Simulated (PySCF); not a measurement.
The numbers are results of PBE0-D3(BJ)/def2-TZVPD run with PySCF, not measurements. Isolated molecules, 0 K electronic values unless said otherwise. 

Reference species (SMILES): `[Cl][Al-][F]` (lower singlet) (charge -1, multiplicity 1).

The HOMO comes out as -0.67 eV.

Changed species: `[C-]#[N+][Al-][F]` (lower singlet) (X = isocyano, multiplicity 1; the reference has X = chloro, multiplicity 1).

Problem. Give the shifts of the HOMO.

Solution. the HOMO drops by 0.17 eV, to -0.84 eV.
